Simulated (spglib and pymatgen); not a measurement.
Ge$_{2}$Pt$_{3}$ structure problem

Space group Pnma (No. 62); a = 12.299 Å, b = 7.585 Å, c = 6.912 Å, α = β = γ = 90.00°

```tsv
atom	site	symmetry	x	y	z
Ge	4c	.m.	0.4938	0.2500	0.3725
Ge	4c	.m.	0.0086	0.7500	0.3783
Ge	8d	1	0.2462	0.5247	0.1258
Pt	4c	.m.	0.2853	0.2500	0.3486
Pt	4c	.m.	0.2165	0.7500	0.4069
Pt	8d	1	0.0890	0.0594	0.8729
Pt	8d	1	0.0912	0.0582	0.3762
```

Task: Which lines does a powder of this crystal give with neutron radiation (λ = 1.5401 Å)?

Result: Simulated powder pattern, neutron, λ = 1.5401 Å (kinematic, ideal powder, no thermal factors, coherent scattering alone; the 30 strongest lines at most, above 1 %, up to 2θ = 90°):

```csv
2θ (°),d (Å),I/Imax (%),hkl
26.76,3.327,18,(102)
31.36,2.850,14,(410)
33.88,2.642,42,(302)
35.86,2.501,15,(122)
37.62,2.388,19,(420)
38.45,2.338,30,(230)
41.61,2.168,100,(322)
44.13,2.050,13,(600)
44.98,2.013,69,(132)
45.80,1.979,9.8,(610)
46.83,1.938,52,(512)
47.92,1.896,17,(040)
50.56,1.803,33,(620)
52.92,1.728,39,(004)
56.99,1.614,15,(440)
66.74,1.400,12,(424)
67.29,1.390,22,(234)
68.95,1.360,12,(450)
70.67,1.331,10,(732)
71.30,1.321,12,(604)
71.78,1.314,14,(830)
74.15,1.277,15,(044)
74.59,1.271,18,(902)+(225)
76.22,1.248,38,(624)
79.08,1.210,52,(552)
79.44,1.205,21,(922)
81.32,1.182,19,(162)
81.51,1.180,15,(444)
85.40,1.135,24,(932)
87.94,1.109,14,(306)
```

The structure is the DFT-relaxed one (GGA, GGA+U or r2SCAN) of Materials Project entry mp-21673. By spglib and pymatgen, symprec 0.01 Å.
